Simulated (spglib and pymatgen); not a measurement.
Film: Dy(Fe2Si)2, P4₂/mnm (No. 136), a = b = 7.0955 Å, c = 3.7435 Å, α = β = γ = 90.00°.

Substrate: Ge, Fd-3m, origin choice 1 (No. 227), a = b = c = 5.6749 Å, α = β = γ = 90.00°; face (111).

### Question
How well do low-index faces of Dy(Fe2Si)2 match Ge (111)? Give a small common cell within about 3 % in length and 1 % in angle.

### Answer
One answer among several that fit: lattice matching after Zur and McGill, cells up to 250 Å², about 3 % in length and 1 % in angle, strain as put on the film; geometry alone, chemistry at the interface ignored.

```json
[
 {"film face": "(001)", "film meshes": "4", "substrate meshes": "14", "area (Å²)": "195.2", "side 1 (Å)": "6.95", "side 2 (Å)": "28.09", "angle (°)": "90.0", "strain 1 (%)": "-2.0", "strain 2 (%)": "-1.0"},
 {"film face": "(100)", "film meshes": "none", "substrate meshes": "–", "area (Å²)": "–", "side 1 (Å)": "–", "side 2 (Å)": "–", "angle (°)": "–", "strain 1 (%)": "–", "strain 2 (%)": "–"},
 {"film face": "(110)", "film meshes": "6", "substrate meshes": "16", "area (Å²)": "223.1", "side 1 (Å)": "10.62", "side 2 (Å)": "21.23", "angle (°)": "81.8", "strain 1 (%)": "-0.9", "strain 2 (%)": "-0.0"},
 {"film face": "(101)", "film meshes": "1", "substrate meshes": "4", "area (Å²)": "55.8", "side 1 (Å)": "6.95", "side 2 (Å)": "8.03", "angle (°)": "90.0", "strain 1 (%)": "-2.0", "strain 2 (%)": "+0.0"}
]
```

Ge: Coordinates from mp-32 of the Materials Project (computed, not measured).

Coordinates from mp-1104283 of the Materials Project (computed, not measured). Analysis: spglib and pymatgen, 0.01 Å.
